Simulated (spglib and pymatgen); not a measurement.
Film: MnNi, P4/mmm (No. 123), a = b = 2.9487 Å, c = 2.8447 Å, α = β = γ = 90.00°.

Substrate: TiO2, P4₂/mnm (No. 136), a = b = 4.5998 Å, c = 2.9592 Å, α = β = γ = 90.00°; face (100).

Q: Find a small coincidence cell for low-index faces of MnNi on TiO2 (100), and its misfit.

A: This is not unique; one that fits is lattice matching after Zur and McGill, cells up to 250 Å², about 3 % in length and 1 % in angle, strain as put on the film; geometry alone, chemistry at the interface ignored.

```json
[
 {"film face": "(001)", "film meshes": "8", "substrate meshes": "5", "area (Å²)": "68.1", "side 1 (Å)": "2.96", "side 2 (Å)": "23.00", "angle (°)": "90.0", "strain 1 (%)": "+0.4", "strain 2 (%)": "-2.5"},
 {"film face": "(100)", "film meshes": "5", "substrate meshes": "3", "area (Å²)": "40.8", "side 1 (Å)": "2.96", "side 2 (Å)": "13.80", "angle (°)": "90.0", "strain 1 (%)": "+0.4", "strain 2 (%)": "-3.0"},
 {"film face": "(110)", "film meshes": "18", "substrate meshes": "16", "area (Å²)": "217.8", "side 1 (Å)": "12.78", "side 2 (Å)": "17.42", "angle (°)": "77.9", "strain 1 (%)": "-0.3", "strain 2 (%)": "+2.1"},
 {"film face": "(101)", "film meshes": "8", "substrate meshes": "7", "area (Å²)": "95.3", "side 1 (Å)": "2.96", "side 2 (Å)": "32.20", "angle (°)": "90.0", "strain 1 (%)": "+0.4", "strain 2 (%)": "-1.8"}
]
```

TiO2: Structure: Materials Project mp-2657, relaxed with DFT.

The structure is the DFT-relaxed one (GGA, GGA+U or r2SCAN) of Materials Project entry mp-1797. Analysis: spglib and pymatgen, 0.01 Å.
